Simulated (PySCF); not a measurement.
Gas-phase reaction: 2 CCl + 2 H2 + C2H2 (acetylene) ⇌ 2 C2H3Cl

Computed with PySCF and rigid-rotor harmonic-oscillator thermochemistry at 1 bar. † marks an energy on the PBE0/def2-TZVP geometry and frequencies; other levels use their own. 6-31G* has spherical d functions here. Open shells (unrestricted): CCl (multiplicity 2); the rest are closed-shell singlets. Spin-orbit splitting is ignored; it lowers the true energy and changes the entropy of CCl. B3LYP is the form with VWN-RPA correlation.

HF/6-31G* gives ΔH°(298 K) = -935 kJ.

What do ωB97X-V/def2-TZVP†, PBE/def2-TZVP†, B3LYP/6-31G* give?

ωB97X-V/def2-TZVP†: -1069 kJ; PBE/def2-TZVP†: -1068 kJ; B3LYP/6-31G*: -1067 kJ. For scale, ΔH°(298 K) is -935 kJ at this level, -1061 kJ at ωB97M-V/def2-TZVP†, and runs from -1236 to -895 kJ over the 20 levels computed († marks an energy on the PBE0/def2-TZVP geometry).
